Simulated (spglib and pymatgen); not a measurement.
Space group Imm2 (No. 44); a = 3.935 Å, b = 4.154 Å, c = 17.461 Å, α = β = γ = 90.00°

| atom | site | symmetry | x | y | z |
|---|---|---|---|---|---|
| Tb | 2b | mm2 | 0.5000 | 0.0000 | 0.1850 |
| Tb | 2b | mm2 | 0.0000 | 0.5000 | 0.3182 |
| Tb | 2a | mm2 | 0.0000 | 0.0000 | 0.9993 |
| Si | 2b | mm2 | 0.5000 | 0.0000 | 0.3623 |
| Si | 2b | mm2 | 0.0000 | 0.5000 | 0.1435 |
| Si | 2a | mm2 | 0.0000 | 0.0000 | 0.5593 |
| Ni | 2a | mm2 | 0.0000 | 0.0000 | 0.4324 |

Problem. Describe the stacking of atomic layers parallel to (011) and the surface mesh of an ideal cut.

Solution. Surface mesh 3.935 Å × 9.187 Å, angle 102.4°, area 35.31 Å². The stacking repeats (up to a lateral shift) every 4.041 Å. Layers (atoms within 0.1 Å grouped), per mesh:

```
layer  height (Å)  atoms  gap to next (Å)
-----  ----------  -----  ---------------
1            0.00     Tb             0.72
2            0.72     Si             0.28
3            1.00     Ni             0.51
4            1.51     Si             0.34
5            1.85     Si             0.71
6            2.56     Tb             0.73
7            3.29     Tb             0.75
```

Coordinates from mp-1217636 of the Materials Project (computed, not measured). Worked out with spglib and pymatgen to 0.01 Å.
